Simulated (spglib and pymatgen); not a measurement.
Space group Cmc2₁ (No. 36); a = 4.207 Å, b = 18.200 Å, c = 27.030 Å, α = 90.00°, β = 90.00°, γ = 90.00°

```csv
atom,site,symmetry,x,y,z
Ba,4a,m..,0.0000,0.5759,0.3435
Ba,4a,m..,0.0000,0.5968,0.1615
Ba,4a,m..,0.0000,0.1604,0.6091
Ba,4a,m..,0.0000,0.1621,0.8894
Gd,4a,m..,0.0000,0.0794,0.7463
Gd,4a,m..,0.0000,0.5037,0.0000
Cd,4a,m..,0.0000,0.2188,0.2686
Cd,4a,m..,0.0000,0.1615,0.0384
Cd,4a,m..,0.0000,0.1556,0.4560
S,4a,m..,0.0000,0.4242,0.1790
S,4a,m..,0.0000,0.3442,0.4818
S,4a,m..,0.0000,0.2320,0.7324
S,4a,m..,0.0000,0.4096,0.3156
S,4a,m..,0.0000,0.0738,0.2531
S,4a,m..,0.0000,0.2080,0.3686
S,4a,m..,0.0000,0.2129,0.1224
S,4a,m..,0.0000,0.0117,0.4292
S,4a,m..,0.0000,0.0173,0.0666
S,4a,m..,0.0000,0.3490,0.0103
```

Problem. Decompose the zone-centre vibrations into irreducible representations and say which are IR or Raman active.

Solution. Point group mm2, 38 atoms in the primitive cell, 114 modes. Γ = 38A1 + 19A2 + 19B1 + 38B2. Acoustic: A1 + B1 + B2. IR active: 37A1 + 18B1 + 37B2. Raman active: 37A1 + 19A2 + 18B1 + 37B2. Silent: none. (Labels as in phonopy's character tables, standard setting.)

Problem. Which tensor components does the point group allow?

Solution. 
| Item | Result |
|---|---|
| Point group | mm2 |
| Centre of inversion | no |
| Chiral (Sohncke) group | no |
| Spontaneous polarisation | allowed, components z |
| Dielectric tensor | 3 independent; non-zero ε11, ε22, ε33 |
| Piezoelectric tensor | 5 independent; non-zero d15, d24, d31, d32, d33 |
| Elastic tensor | 9 independent; non-zero C11, C12, C13, C22, C23, C33, C44, C55, C66 |

(Cartesian frame: a along x, b in the xy plane; Voigt indices.)

Coordinates from mp-554975 of the Materials Project (computed, not measured). Worked out with spglib and pymatgen to 0.01 Å.
